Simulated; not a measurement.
Troubleshooting the program: a failed run on a (100) slab of Pt3Ti (cut from a parent of space group no. 221; 12 atoms in the cell). The aim is a self-consistent single point with DFT, PBE, plane waves, PAW files.

Cell that was meant: a = 3.9200 Å, b = 3.9200 Å, c = 23.8000 Å, α = 90.00°, β = 90.00°, γ = 90.00°.

Part of the input:

```yaml
# Pt3Ti
crystal:
  lattice:
    - [2.074375, 0.000000, 0.000000]
    - [0.000000, 2.074375, 0.000000]
    - [0.000000, 0.000000, 12.594418]
  atoms:
    - { symbol: Ti, position: [0.020049, -0.005416, 0.377505] }
    - { symbol: Ti, position: [0.008247, -0.004230, 0.539987] }
```

Output, abridged:

```
SCF iter   1: F=—  HF=-117878.504238 eV  |F-HF|=—  |Δ(HF+E_count)|=         —  Δρ=1.14e0  dr2=1.79e3  ethr=3.10e-3  ⟨swp⟩=67.3  Hψ=36879  notcnv=2  defer=57
all-band conjugate gradients solve this SCF's bands
preconditioner: auto → LDOS
SCF iter   2: F=—  HF=-118237.106261 eV  |F-HF|=—  |Δ(HF+E_count)|=    3.59e2  S|Δr|=    0.00e0  Δρ=1.19e0  dr2=8.80e3  ethr=3.10e-3  ⟨swp⟩=22.7  Hψ=25602  notcnv=0  defer=233  recentre
   [... lines left out ...]
SCF iter  17: F=—  HF=-117781.283984 eV  |F-HF|=—  |Δ(HF+E_count)|=   1.47e-6  S|Δr|=    0.00e0  Δρ=2.18e-5  dr2=5.93e-7  ethr=1.14e-9  ⟨swp⟩=41.1  Hψ=14213  notcnv=2  defer=164
SCF iter  18: F=—  HF=-117781.283985 eV  |F-HF|=—  |Δ(HF+E_count)|=   3.47e-7  S|Δr|=    0.00e0  Δρ=9.86e-6  dr2=1.88e-7  ethr=3.00e-10  ⟨swp⟩=34.5  Hψ=11190  notcnv=2  defer=163
SCF iter  19: F=-117781.283984 eV  HF=-117781.283984 eV  |F-HF|=2.68e-8  |Δ(HF+E_count)|=   8.91e-7  S|Δr|=    0.00e0  Δρ=4.22e-6  dr2=2.92e-8  ethr=5.05e-11  ⟨swp⟩=128.8  Hψ=45245  notcnv=0
Error: refused after 19 iterations: one_centre_occupation = 2.62e0 (threshold 2.00e0); read on the Pt atom at site 8 (counted from 0), in its partial waves of l = 1. The loop had accepted its state. The figure is how many electrons the atom's PAW partial-wave expansion lays in one spin orbital inside its sphere. Of a state that the partial waves describe, at an atom whose sphere does not reach far into another's, it is at most what a level can hold: about one, and more with the corrected tetrahedra; the threshold leaves room over one. Most likely the run has filled a ghost state, a level that the dataset's projectors bind and the atom lacks (a dataset that is sound under one [...]
```

### Question
What caused this, and what should be changed?

### Answer
The fault is this: lattice multiplied by the bohr radius once too often. 1 bohr is 0.529 Å, so a mix-up scales every length by 1.89 or 0.529 and the volume by 6.75 or 0.148. To fix it, give the lengths in the unit that the key or card expects. The run ended without a result after 19 iterations.

The sound input it was made from differs as follows (other fixes are possible):
```diff
-    - [2.074375, 0.000000, 0.000000]
-    - [0.000000, 2.074375, 0.000000]
-    - [0.000000, 0.000000, 12.594418]
+    - [3.920000, 0.000000, 0.000000]
+    - [0.000000, 3.920000, 0.000000]
+    - [0.000000, 0.000000, 23.800000]
```

With that input, the run converged in 15 iterations: free energy E − TS (on the zero of these files) -120227.1390 eV; Fermi level (on the code's own zero) 8.30 eV; pressure averaged over the cell with its vacuum -0.14 GPa; largest force (vector length) 2.127 eV/Å (DFT, PBE, plane waves, PAW files).

On the sound input: the starting cell has typed, rounded lattice constants, without a prior relaxation at this level. The slab is cut from that crystal, and its faces are unrelaxed. Its atoms were displaced at random. Spin-orbit coupling is off. Spin polarisation is off. The two faces of this cut differ, and no dipole correction was used. Forces in this geometry exceed 1 eV/Å.
